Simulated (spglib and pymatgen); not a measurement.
## Nd2WC2 in P4₂/mnm

Space group P4₂/mnm (No. 136); a = 5.8163 Å, b = 5.8163 Å, c = 10.3936 Å, α = 90.00°, β = 90.00°, γ = 90.00°

```json
[
 {"atom": "Nd", "site": "8j", "symmetry": "..m", "x": "0.1964", "y": "0.1964", "z": "0.3432"},
 {"atom": "W", "site": "4f", "symmetry": "m.2m", "x": "0.1776", "y": "0.1776", "z": "0.0000"},
 {"atom": "C", "site": "4e", "symmetry": "2.mm", "x": "0.0000", "y": "0.0000", "z": "0.1415"},
 {"atom": "C", "site": "4c", "symmetry": "2/m..", "x": "0.0000", "y": "0.5000", "z": "0.0000"}
]
```

Q: List all atoms of the conventional cell.

A: 20 atoms, in fractional coordinates:

| atom | x | y | z |
|---|---|---|---|
| Nd | 0.1964 | 0.1964 | 0.3432 |
| Nd | 0.1964 | 0.1964 | 0.6568 |
| Nd | 0.3036 | 0.6964 | 0.1568 |
| Nd | 0.3036 | 0.6964 | 0.8432 |
| Nd | 0.6964 | 0.3036 | 0.1568 |
| Nd | 0.6964 | 0.3036 | 0.8432 |
| Nd | 0.8036 | 0.8036 | 0.3432 |
| Nd | 0.8036 | 0.8036 | 0.6568 |
| W | 0.1776 | 0.1776 | 0.0000 |
| W | 0.3224 | 0.6776 | 0.5000 |
| W | 0.6776 | 0.3224 | 0.5000 |
| W | 0.8224 | 0.8224 | 0.0000 |
| C | 0.0000 | 0.0000 | 0.1415 |
| C | 0.0000 | 0.0000 | 0.8585 |
| C | 0.5000 | 0.5000 | 0.3585 |
| C | 0.5000 | 0.5000 | 0.6415 |
| C | 0.0000 | 0.5000 | 0.0000 |
| C | 0.0000 | 0.5000 | 0.5000 |
| C | 0.5000 | 0.0000 | 0.0000 |
| C | 0.5000 | 0.0000 | 0.5000 |

Structure: Materials Project mp-569275, relaxed with DFT. By spglib and pymatgen, symprec 0.01 Å.
